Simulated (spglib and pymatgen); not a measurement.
**Tb₄InIr structure problem**

```yaml
crystal:
  lattice:
    - [0.00000, 6.83654, 6.83654]
    - [6.83654, 0.00000, 6.83654]
    - [6.83654, 6.83654, 0.00000]
  atoms:
    - { symbol: Tb, position: [0.34863, 0.34863, 0.34863] }
    - { symbol: Tb, position: [0.95411, 0.34863, 0.34863] }
    - { symbol: Tb, position: [0.34863, 0.95411, 0.34863] }
    - { symbol: Tb, position: [0.34863, 0.34863, 0.95411] }
    - { symbol: Tb, position: [0.80892, 0.19108, 0.80892] }
    - { symbol: Tb, position: [0.19108, 0.80892, 0.19108] }
    - { symbol: Tb, position: [0.80892, 0.19108, 0.19108] }
    - { symbol: Tb, position: [0.19108, 0.80892, 0.80892] }
    - { symbol: Tb, position: [0.19108, 0.19108, 0.80892] }
    - { symbol: Tb, position: [0.80892, 0.80892, 0.19108] }
    - { symbol: Tb, position: [0.94033, 0.55967, 0.55967] }
    - { symbol: Tb, position: [0.94033, 0.94033, 0.55967] }
    - { symbol: Tb, position: [0.55967, 0.94033, 0.94033] }
    - { symbol: Tb, position: [0.55967, 0.55967, 0.94033] }
    - { symbol: Tb, position: [0.55967, 0.94033, 0.55967] }
    - { symbol: Tb, position: [0.94033, 0.55967, 0.94033] }
    - { symbol: In, position: [0.25175, 0.58275, 0.58275] }
    - { symbol: In, position: [0.58275, 0.25175, 0.58275] }
    - { symbol: In, position: [0.58275, 0.58275, 0.25175] }
    - { symbol: In, position: [0.58275, 0.58275, 0.58275] }
    - { symbol: Ir, position: [0.57703, 0.14099, 0.14099] }
    - { symbol: Ir, position: [0.14099, 0.57703, 0.14099] }
    - { symbol: Ir, position: [0.14099, 0.14099, 0.57703] }
    - { symbol: Ir, position: [0.14099, 0.14099, 0.14099] }
```

Question: Give the reciprocal lattice vectors (with 2π) and the volume of the Brillouin zone.

Answer: rows in 1/Å:
```
-0.4595   0.4595   0.4595
 0.4595  -0.4595   0.4595
 0.4595   0.4595  -0.4595
```

Zone volume 0.3882 Å⁻³.

Question: How many irreducible k-points remain of a Γ-centred 3×3×3 mesh, with time reversal?

Answer: 4 of 27.

Coordinates from mp-604378 of the Materials Project (computed, not measured). By spglib and pymatgen, symprec 0.01 Å.
